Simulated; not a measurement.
Diatomic NaMg, multiplicity 2 (lowest of 2S+1 = 2, 4 at CCSD(T)/def2-TZVPP on PBE0 minima; our sources give no spin for the ground state, which may be another).

The constants come from a fifth-degree fit in 1/R (seven points, main isotopes). Runs in def2 and cc sets follow the lowest solution found near the PBE0 minimum.

The values were computed with an electronic-structure code (Gaussian basis) for Hartree–Fock, density functionals and correlated methods. Each number belongs to the level named beside it.

| level | r_e (Å) | ω_e (cm⁻¹) | α_e (cm⁻¹) | B_e (cm⁻¹) | D_e (eV) | dipole (D) |
|---|---|---|---|---|---|---|
| SVWN5/def2-TZVPP | 3.300 | 122 | 0.0021 | 0.132 | 0.28 | 0.87 |
| PBE/def2-TZVPP | 3.377 | 116 | 0.0021 | 0.126 | 0.23 | 0.97 |
| r2SCAN/def2-TZVPP | 3.402 | 115 | 0.0020 | 0.124 | 0.25 | 1.52 |
| B97M-V/def2-TZVPP | 3.411 | 113 | 0.0019 | 0.123 | 0.18 | 1.34 |
| B3LYP/def2-TZVPP | 3.469 | 95 | 0.0028 | 0.119 | 0.11 | 0.60 |
| PBE0/def2-TZVPP | 3.407 | 111 | 0.0022 | 0.124 | 0.20 | 1.09 |
| BHLYP/def2-TZVPP | 3.517 | 86 | 0.0033 | 0.116 | 0.08 | 0.52 |
| CAM-B3LYP/def2-TZVPP | 3.491 | 86 | 0.0034 | 0.118 | 0.09 | 0.52 |
| wB97X-V/def2-TZVPP | 3.511 | 88 | 0.0033 | 0.117 | 0.09 | 0.71 |
| B2PLYP/def2-TZVPP | 3.537 | 82 | 0.0034 | 0.115 | 0.08 | - |
| CCSD/def2-QZVPP | 3.498 | 89 | 0.0033 | 0.117 | 0.10 | - |
| CCSD(T)/def2-TZVPP | 3.586 | 75 | 0.0039 | 0.112 | 0.09 | - |
| CCSD(T)/def2-QZVPP | 3.455 | 96 | 0.0030 | 0.120 | 0.13 | - |

D_e counts from each atom's lowest state at the same level, without counterpoise or zero-point energy.

Correlated levels freeze the inner cores; with def2 sets outer-core shells near the valence are correlated too.

The program is a first-principles code.
